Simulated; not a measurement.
Consider the strain energy of MgS, cell A over cell B. The value is E(A) − E(B), in meV per atom.

A: MgS (wurtzite, P6₃mc), 4 atoms in the cell, strained: lattice held at the given values; this is a structure built by hand that this text hasn't matched to a measured one, k-point mesh 8×8×5 on the run's own vectors.
```
MgS
1.0
    4.15566     0.00000     0.00000
   -2.07783     3.59891     0.00000
    0.00000     0.00000     6.33581
Mg S
2 2
Direct
  0.66667   0.33333   0.49163
  0.33333   0.66667   0.99163
  0.33333   0.66667   0.38336
  0.66667   0.33333   0.88336
```

B: MgS (wurtzite, P6₃mc), 4 atoms in the cell, strained: lattice held at the given values; this is a cell whose start was taken from, or built on, an entry of a structure database, and that this text hasn't matched to a measured one, k-point mesh 9×9×5 on the run's own vectors.
```
CELL_PARAMETERS angstrom
      4.03462     0.00000     0.00000
     -2.01731     3.49408     0.00000
      0.00000     0.00000     6.43229
ATOMIC_POSITIONS crystal
  Mg 0.66667 0.33333 0.49649
  Mg 0.33333 0.66667 0.99649
  S  0.33333 0.66667 0.37850
  S  0.66667 0.33333 0.87850
```

All numbers come from an electronic-structure code, plane waves with PAW, the program's default PAW set, cutoff 420 eV, 500 eV for r2SCAN. The structures are at rest with PBE, within the held lattices; other levels are single points on them. HSE06 runs on coarser k-point meshes, mended by the PBE difference between the two meshes. Neutral cells; Fermi-Dirac smearing of at most 0.05 eV in the solids, energies taken to zero width. The lattices are those relaxed with PBE or held as stated, so at other levels the solids can be strained, which adds to the spread. A dispersion term (D3(BJ), or D4 for r2SCAN) was computed beside these levels and is taken off wherever the name lacks it. The PAW files were made for PBE and serve at the other functionals too. Space groups of crystals are read within 0.01 Å. Nuclei at rest; no vibrational terms.

Problem. What value does PBE give?

Solution. 6 meV/atom for A less B, so MgS (wurtzite, P6₃mc) (B) lies lower.

Problem. What do the other levels give, and how wide is the spread?

Solution. 
```
Level   value (meV/atom)  less PBE
------  ----------------  --------
r2SCAN                14         8
HSE06                 14         8
```

The levels shown span 8 meV/atom, from PBE (6) to r2SCAN (14).
